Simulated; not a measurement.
Worked example: relaxation of the atoms of Ti3Al (P1, 8 atoms in the cell).

Computed with PBE (plane waves, PAW).

The change in words: atoms moved at random; relax: default → atoms; relax.f_tol: default → 0.1 eV/Å. Reference geometry:
```
CELL_PARAMETERS angstrom
      5.73965     0.00000     0.00000
     -2.86983     4.97068     0.00000
      0.00000     0.00000     4.62407
ATOMIC_POSITIONS crystal
  Ti 0.82990 0.65980 0.25000
  Ti 0.17010 0.34020 0.75000
  Ti 0.17010 0.82990 0.75000
  Ti 0.82990 0.17010 0.25000
  Ti 0.34020 0.17010 0.25000
  Ti 0.65980 0.82990 0.75000
  Al 0.33333 0.66667 0.25000
  Al 0.66667 0.33333 0.75000
```

Reference input (self-consistent single point, DFT, PBE, plane waves, default PAW files): kpoints.mp_grid.grid = 5 5 5; hamiltonian.xc = pbe; hamiltonian.pseudopotentials = {kind: paw} (the program's default PAW files); scf.occupations.method = cold; scf.occupations.width = 0.272 eV. This run's input differs from it in these lines:

Input for the program:
```diff
@@ -7,10 +7,10 @@
   atoms:
-    - { symbol: Ti, position: [0.82990000, 0.65980000, 0.25000000] }
-    - { symbol: Ti, position: [0.17010000, 0.34020000, 0.75000000] }
-    - { symbol: Ti, position: [0.17010000, 0.82990000, 0.75000000] }
-    - { symbol: Ti, position: [0.82990000, 0.17010000, 0.25000000] }
-    - { symbol: Ti, position: [0.34020000, 0.17010000, 0.25000000] }
-    - { symbol: Ti, position: [0.65980000, 0.82990000, 0.75000000] }
-    - { symbol: Al, position: [0.33333300, 0.66666700, 0.25000000] }
-    - { symbol: Al, position: [0.66666700, 0.33333300, 0.75000000] }
+    - { symbol: Ti, position: [0.82748700, 0.65695300, 0.25586400] }
+    - { symbol: Ti, position: [0.16931500, 0.33966100, 0.74580100] }
+    - { symbol: Ti, position: [0.17306600, 0.83160200, 0.74463700] }
+    - { symbol: Ti, position: [0.82534000, 0.17271200, 0.24723400] }
+    - { symbol: Ti, position: [0.34827500, 0.17267900, 0.25287100] }
+    - { symbol: Ti, position: [0.65741400, 0.82802700, 0.75156500] }
+    - { symbol: Al, position: [0.33340200, 0.66395600, 0.25086000] }
+    - { symbol: Al, position: [0.66570100, 0.33441100, 0.75116900] }
 kpoints:
@@ -26,2 +26,4 @@
     width: 0.272
+relax:
+  f_tol: 0.1
 output:
```

Output (repeated stretches shortened):

```
   [... SCF lines of the steps left out ...]
relax step   1: F+E_penalty+E_count = -16075.14533900 eV  Δ(F+E_penalty+E_count) = +0.000e0 eV  max|allowed force component| = 4.407e-1 eV/Å  Δτ_max = 0.0000 Å  (5 SCF iters, dr2 threshold 1.00e-4 eV, accepted)
relax step   2: F+E_penalty+E_count = -16075.16532619 eV  Δ(F+E_penalty+E_count) = -1.999e-2 eV  max|allowed force component| = 2.448e-1 eV/Å  Δτ_max = 0.0652 Å  (5 SCF iters, dr2 threshold 1.21e-5 eV, accepted)
relax step   3: F+E_penalty+E_count = -16075.17766760 eV  Δ(F+E_penalty+E_count) = -1.234e-2 eV  max|allowed force component| = 5.322e-3 eV/Å  Δτ_max = 0.0233 Å  (6 SCF iters, accepted)
Stability not checked (fill_not_monotonic)
Free energy (F): -16075.177668 eV
Internal energy: -16075.297167 eV  (E = F + TS)
E sigma→0 (E₀):  -16075.217501 eV
Entropy (-TS):   0.119499 eV (14.937 meV/atom)
Fermi energy:    12.307823 eV
--- Forces (eV/Å), atoms counted from 1 ---
  atom   1  Ti     0.00145553    -0.00247895     0.00092489
  atom   2  Ti    -0.00125946    -0.00187663     0.00193857
  atom   3  Ti     0.00178632     0.00185798    -0.00127323
  atom   4  Ti     0.00005849    -0.00025089    -0.00532219
  atom   5  Ti    -0.00243028     0.00187508     0.00072725
  atom   6  Ti     0.00053987    -0.00067298     0.00326046
   [... lines left out ...]
    - { symbol: Ti, position: [0.33965445765629854, 0.1697634045232454, 0.24999602301167695] }
    - { symbol: Ti, position: [0.6603655635314571, 0.8302181571616583, 0.7499049087738875] }
    - { symbol: Al, position: [0.33331897584415177, 0.6666515352193892, 0.24997072840344917] }
    - { symbol: Al, position: [0.6666633309258607, 0.33330895380644976, 0.7500348811371538] }
```

The run converged. 

Summary of the result:
| Quantity | Result |
|---|---|
| Free energy E − TS (on the zero of these files) | -16075.1777 eV |
| Fermi level (on the code's own zero) | 12.31 eV |
| Pressure | 1.36 GPa |
| Largest force (vector length) | 0.005 eV/Å |
| Relaxation steps | 3 |

The starting cell comes from a database of computed structures (which also holds hypothetical and non-ambient phases and stackings), without a prior relaxation at this level. Its lattice was rescaled by a random factor within 2.5 % of one. For this run, on top of that: atoms moved at random. Spin polarisation is off. The program's pressure includes its estimate of the finite-basis (Pulay) stress.

Cost on one core of a shared machine: roughly 2 min.
